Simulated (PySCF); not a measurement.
Gas-phase reaction: GaCl2NH2 + GaCl + HCl = 2 GaCl2 + NH3

Method: PySCF energies plus ideal-gas RRHO corrections (1 bar). † marks an energy on the PBE0/def2-TZVP geometry and frequencies; other levels use their own. CCSD(T) freezes the core. 6-31G* has spherical d functions here. Open shells (unrestricted): GaCl2 (multiplicity 2); the rest are closed-shell singlets. B3LYP is the form with VWN-RPA correlation. Ga: all electrons, no relativistic terms. GaCl2NH2, GaCl2: computed as isolated molecules; such fragments, hydroxides, amides, oligomers or adducts are transient or little studied in the gas. CCSD(T) isn't extrapolated to the basis-set limit; its ΔH°(298 K) is 149.4 kJ in def2-SVP and 150.4 kJ in def2-TZVPP. The harmonic model lacks anharmonicity and excited electronic states, which grow with temperature; levels with a mode under 35 cm⁻¹ are left out. Soft modes under 120 cm⁻¹ make the harmonic entropy rough for GaCl2NH2, GaCl2. Warning, point group unlike the PBE0 one: GaCl2NH2 (B3LYP/6-31G*).

ΔH° and ΔS° at 298 K: B3LYP/6-31G* 124 kJ, 30 J/K; B3LYP/def2-TZVP† 131 kJ, 22 J/K; BLYP/def2-TZVP† 126 kJ, 22 J/K; CCSD(T)/def2-SVP† 149 kJ, 22 J/K; CCSD(T)/def2-TZVPP† 150 kJ, 22 J/K.

### Question
With the heat capacities included, give log10 K (1 bar) at 500, 600, 1000, 1200, 1800 K from B3LYP/6-31G*, B3LYP/def2-TZVP†, BLYP/def2-TZVP†, CCSD(T)/def2-SVP†, CCSD(T)/def2-TZVPP†.

### Answer
```
T (K)  B3LYP/6-31G*  B3LYP/def2-TZVP†  BLYP/def2-TZVP†  CCSD(T)/def2-SVP†  CCSD(T)/def2-TZVPP†
-----  ------------  ----------------  ---------------  -----------------  -------------------
500           -11.4             -12.6            -12.1              -14.5                -14.6
600            -9.3             -10.4            -10.0              -12.0                -12.1
1000           -5.2              -6.1             -5.8               -7.0                 -7.1
1200           -4.2              -5.0             -4.8               -5.8                 -5.8
1800           -2.6              -3.3             -3.2               -3.8                 -3.9
```
